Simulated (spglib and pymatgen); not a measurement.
Space group P6₃/mmc (No. 194); a = b = 9.089 Å, c = 7.229 Å, α = β = 90.00°, γ = 120.00°

| atom | site | symmetry | x | y | z |
|---|---|---|---|---|---|
| Ba | 6h | mm2 | 0.1690 | 0.3380 | 0.2500 |
| Sr | 2d | -6m2 | 0.6667 | 0.3333 | 0.2500 |

**Question.** Decompose the zone-centre vibrations into irreducible representations and say which are IR or Raman active.

**Answer.** Point group 6/mmm, 8 atoms in the primitive cell, 24 modes. Γ = A1g + A2g + 2B1g + E1g + 3E2g + 2A2u + B1u + B2u + 3E1u + E2u. Acoustic: A2u + E1u. IR active: A2u + 2E1u. Raman active: A1g + E1g + 3E2g. Silent: A2g + 2B1g + B1u + B2u + E2u. (Labels as in phonopy's character tables, standard setting.)

Coordinates from mp-1183369 of the Materials Project (computed, not measured). Worked out with spglib and pymatgen to 0.01 Å.
